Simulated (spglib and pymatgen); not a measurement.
```cif
data_Ce2Pt4Sn4
_chemical_formula_sum 'Ce2 Sn4 Pt4'
_space_group_name_H-M_alt 'P4/nmm :1'
_space_group_IT_number 129
_space_group_name_Hall 'P 4ab 2ab -1ab'
_cell_length_a 4.63061
_cell_length_b 4.63061
_cell_length_c 10.58639
_cell_angle_alpha 90.000
_cell_angle_beta 90.000
_cell_angle_gamma 90.000
loop_
_space_group_symop_operation_xyz
  'x, y, z'
  '-y+1/2, x+1/2, z'
  '-x, -y, z'
  'y+1/2, -x+1/2, z'
  'x+1/2, -y+1/2, -z'
  '-y, -x, -z'
  '-x+1/2, y+1/2, -z'
  'y, x, -z'
  '-x+1/2, -y+1/2, -z'
  'y, -x, -z'
  'x+1/2, y+1/2, -z'
  '-y, x, -z'
  '-x, y, z'
  'y+1/2, x+1/2, z'
  'x, -y, z'
  '-y+1/2, -x+1/2, z'
loop_
_atom_site_label
_atom_site_type_symbol
_atom_site_symmetry_multiplicity
_atom_site_Wyckoff_symbol
_atom_site_fract_x
_atom_site_fract_y
_atom_site_fract_z
_atom_site_occupancy
Ce1 Ce 2 c 0.00000 0.50000 0.24372 1
Sn1 Sn 2 b 0.50000 0.50000 0.50000 1
Sn2 Sn 2 c 0.50000 0.00000 0.12558 1
Pt1 Pt 2 a 0.00000 0.00000 0.00000 1
Pt2 Pt 2 c 0.50000 0.00000 0.36993 1
```

Compute the powder pattern for Mo Kα radiation (λ = 0.71073 Å).

Simulated powder pattern, Mo Kα, λ = 0.71073 Å (kinematic, ideal powder, no thermal factors, no anomalous dispersion; the 30 strongest lines at most, above 1 %, up to 2θ = 45°):

| 2θ (°) | d (Å) | I/Imax (%) | hkl |
|---|---|---|---|
| 7.70 | 5.293 | 14 | (002) |
| 9.61 | 4.243 | 10 | (101) |
| 12.46 | 3.274 | 6.5 | (110) |
| 13.05 | 3.128 | 8.7 | (111) |
| 14.55 | 2.807 | 56 | (103) |
| 14.66 | 2.785 | 100 | (112) |
| 17.66 | 2.315 | 85 | (200) |
| 19.29 | 2.121 | 6.3 | (202) |
| 19.88 | 2.058 | 51 | (114) |
| 21.27 | 1.926 | 25 | (105) |
| 22.95 | 1.786 | 33 | (213) |
| 25.07 | 1.637 | 32 | (220) |
| 26.45 | 1.553 | 15 | (116) |
| 27.78 | 1.480 | 23 | (215) |
| 29.11 | 1.414 | 8.2 | (303) |
| 29.17 | 1.411 | 30 | (312) |
| 31.16 | 1.323 | 8.1 | (008) |
| 32.20 | 1.281 | 25 | (314) |
| 33.11 | 1.247 | 6.7 | (305) |
| 34.25 | 1.207 | 9.9 | (323) |
| 35.75 | 1.158 | 11 | (400) |
| 36.04 | 1.149 | 20 | (208) |
| 36.77 | 1.127 | 11 | (316) |
| 37.76 | 1.098 | 8.8 | (325) |
| 38.79 | 1.070 | 6.6 | (413) |
| 38.83 | 1.069 | 6.0 | (332) |
| 40.14 | 1.035 | 15 | (420) |
| 40.40 | 1.029 | 14 | (228) |
| 41.32 | 1.007 | 5.9 | (1 1 10) |
| 41.98 | 0.992 | 6.2 | (415) |

Coordinates from mp-672267 of the Materials Project (computed, not measured). (spglib and pymatgen; tolerance 0.01 Å.)
